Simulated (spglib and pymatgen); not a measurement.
An unreduced description of a crystal follows.

```
CELL_PARAMETERS angstrom
      4.37070     0.00000     0.00000
      4.37070     4.37070     0.00000
     -4.37070     0.00000     9.62710
ATOMIC_POSITIONS crystal
  Ni 0.55212 0.07040 0.15444
  Ni 0.55212 0.57040 0.15444
  Sb 0.05212 0.07040 0.65444
  Sb 0.91949 0.57040 0.02181
  Sb 0.18475 0.07040 0.28707
  Sb 0.05212 0.57040 0.65444
  Sm 0.81125 0.07040 0.91357
  Sm 0.29299 0.57040 0.39531
```

Task: What is the symmetry of this crystal? Give space group, standard cell and sites.

Result: Tetragonal, point group 4/mmm, Pearson symbol tP8; the primitive cell holds 8 atoms. Sites, in one of the equivalent choices of origin:

Space group P4/nmm, origin choice 1 (No. 129); a = 4.371 Å, b = 4.371 Å, c = 9.627 Å, α = 90.00°, β = 90.00°, γ = 90.00°

```
atom  site  symmetry       x       y       z
----  ----  --------  ------  ------  ------
Sm      2c       4mm  0.5000  0.0000  0.2591
Ni      2b      -4m2  0.5000  0.5000  0.5000
Sb      2a      -4m2  0.0000  0.0000  0.0000
Sb      2c       4mm  0.0000  0.5000  0.3674
```

Structure: Materials Project mp-1079250, relaxed with DFT. By spglib and pymatgen, symprec 0.01 Å.
